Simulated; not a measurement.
Consider the formation energy of the neutral V_Ti in TiN (rock salt, Fm-3m). Reaction: 10 TiN (rock salt) → cell A + Ti (hcp).

Cell A: a supercell of 20 sites of TiN (rock salt, Fm-3m) with one empty Ti site amid 6 N; partly filled levels (a metallic host or states in the gap) with PBE; spin state with PBE: run without spin, k-point mesh 5×6×6.
```xyz
19
Lattice="7.9455 0.0000 0.0000 1.7026 4.9150 0.0000 3.4052 0.6553 4.9040" Properties=species:S:1:pos:R:3 pbc="T T T"
Ti     0.0672     0.0088    -0.0839
N      3.3643     0.7079     1.1882
Ti     1.7815     0.3036     2.4281
N      5.1358     1.0508     3.7087
Ti     2.3025     2.0849    -0.0716
N      5.6474     2.5536     1.1953
Ti     4.0374     2.2912     2.4287
N      7.4188     2.8964     3.7158
Ti     4.5403     3.9320     0.0000
N      8.0108     4.5835     1.1950
N      9.6512     4.8989     3.6701
Ti     5.0755     0.8641     0.0716
N      8.5184     1.6429     1.2224
Ti     6.7458     1.3131     2.4753
N     10.2102     1.9614     3.6816
Ti     7.3107     2.9402     0.0839
N      2.8346     3.6204     1.2340
Ti     9.0016     3.3007     2.4760
N      4.4749     3.9358     3.7090
```

Reference: Ti (hcp, P6₃/mmc), 2 atoms in the cell; spin state with PBE: run without spin, k-point mesh 24×24×14 on the run's own vectors. Conventional cell: a = 2.9399 Å, b = 2.9399 Å, c = 4.6538 Å, α = 90.00°, β = 90.00°, γ = 120.00°.

Reference: TiN (rock salt, Fm-3m), 20 atoms in the cell, a perfect crystal on lattice vectors that match the other cells'; metallic (partly filled levels) with PBE; spin state with PBE: run without spin, k-point mesh 5×6×6 on the run's own vectors.

Computed with an electronic-structure code (plane waves, PAW), the program's default PAW set, cutoff 420 eV. The structures are at rest with PBE, within the held lattices. Neutral cells; Fermi-Dirac smearing of at most 0.10 eV in the solids, energies taken to zero width. A dispersion term (D3(BJ), or D4 for r2SCAN) was computed beside these levels and is taken off wherever the name lacks it. Nuclei at rest; no vibrational terms. The structures are the rest points that the relaxations reached, not proven lowest. No correction for cell size. The cell is small for its defects, so this is an ordered compound on the host's lattice rather than an isolated defect. The value holds for the reservoirs listed; other chemical potentials shift it.

Q: Estimate the value that PBE returns for this input.

A: 3.16 eV, for 10 TiN (rock salt) → cell A + Ti (hcp).

The program is a first-principles code.
